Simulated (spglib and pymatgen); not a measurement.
Given:

```
CELL_PARAMETERS angstrom
      0.00000     4.71626     7.36278
      2.35958     0.00000     7.36278
      2.35958     4.71626     0.00000
ATOMIC_POSITIONS crystal
  Si 0.56323 0.56323 0.93677
  Si 0.93677 0.93677 0.56323
  Si 0.68677 0.68677 0.31323
  Si 0.31323 0.31323 0.68677
  O  0.62500 0.12500 0.62500
  O  0.12500 0.62500 0.62500
  O  0.62500 0.62500 0.12500
  O  0.62500 0.62500 0.62500
  O  0.18656 0.81344 0.18656
  O  0.81344 0.18656 0.81344
  O  0.06344 0.43656 0.06344
  O  0.43656 0.06344 0.43656
```

### Question
Reduce this cell to its standard setting and name the space group.

### Answer
Orthorhombic, point group mmm, Pearson symbol oF48; the primitive cell holds 12 atoms. Sites, in one of the equivalent choices of origin:

Space group Fddd, origin choice 1 (No. 70); a = 4.719 Å, b = 9.433 Å, c = 14.726 Å, α = β = γ = 90.00°

| atom | site | symmetry | x | y | z |
|---|---|---|---|---|---|
| Si | 16g | ..2 | 0.0000 | 0.0000 | 0.3132 |
| O | 16d | -1 | 0.6250 | 0.6250 | 0.6250 |
| O | 16f | .2. | 0.0000 | 0.1866 | 0.0000 |

Structure: Materials Project mp-555483, relaxed with DFT. Analysis: spglib and pymatgen, 0.01 Å.
